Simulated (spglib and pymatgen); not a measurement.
Space group P6₃/mmc (No. 194); a = b = 8.5148 Å, c = 8.0385 Å, α = β = 90.00°, γ = 120.00°

```csv
atom,site,symmetry,x,y,z
Mg,2a,-3m.,0.0000,0.0000,0.0000
Mg,6h,mm2,0.0806,0.5403,0.2500
Mg,12k,.m.,0.3834,0.1917,0.0637
Rh,2d,-6m2,0.6667,0.3333,0.2500
Rh,6h,mm2,0.1208,0.2416,0.2500
```

The cell is strained by -2 % along [111]; perpendicular directions and fractional coordinates are kept.

Which space group has the crystal after this change?

Monoclinic, point group 2/m (order 4, from 24), Pearson symbol mS56. Sites in one of the equivalent settings:

Space group C2/c (No. 15); a = 8.4252 Å, b = 14.7481 Å, c = 7.9631 Å, α = γ = 90.00°, β = 91.16°

```
atom  site  symmetry       x       y       z
----  ----  --------  ------  ------  ------
Mg      4a        -1  0.0000  0.0000  0.0000
Mg      8f         1  0.1896  0.2701  0.2500
Mg      4e         2  0.0000  0.4597  0.2500
Mg      8f         1  0.2876  0.0959  0.4363
Mg      8f         1  0.0000  0.1917  0.5637
Mg      8f         1  0.2876  0.0959  0.0637
Rh      4e         2  0.0000  0.6667  0.2500
Rh      8f         1  0.1812  0.0604  0.7500
Rh      4e         2  0.0000  0.1208  0.2500
```

The structure is the DFT-relaxed one (GGA, GGA+U or r2SCAN) of Materials Project entry mp-30778. Worked out with spglib and pymatgen to 0.01 Å.
